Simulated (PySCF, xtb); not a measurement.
C₆H₁₁N₂, SMILES CC(C)(C)N=CC=[N] (connectivity only; charge and spin as stated), charge -1, multiplicity 1.

Geometry optimised at B3LYP-D3(BJ)/def2-SVPD. The spin state was assumed, not searched. The isomer is the one that the SMILES or the coordinates give; other isomers of the formula were not compared. One conformer was computed; it need not be the lowest.

Calculation: C-PCM-PBE0/def2-SVPD run with PySCF.

The values are the electrostatic part of the solvation free energy, E(continuum) − E(gas) at the gas-phase geometry, in a cavity of scaled van der Waals radii (PySCF's table); cavitation and dispersion terms are not included. In vacuum the orbital gap is 2.56 eV.

Computed values in water (ε = 78.36), chlorobenzene (ε = 5.70), acetonitrile (ε = 35.69):
```json
[
 {"solvent": "water", "ε": "78.36", "ΔG(elec) (kcal/mol)": "-70.0", "gap (eV)": "3.49"},
 {"solvent": "chlorobenzene", "ε": "5.70", "ΔG(elec) (kcal/mol)": "-57.1", "gap (eV)": "3.34"},
 {"solvent": "acetonitrile", "ε": "35.69", "ΔG(elec) (kcal/mol)": "-68.8", "gap (eV)": "3.48"}
]
```

For comparison, GFN2-xTB/ALPB(water) (xtb, at the GFN2-xTB geometry, all terms of that model) gives -67.3 kcal/mol.
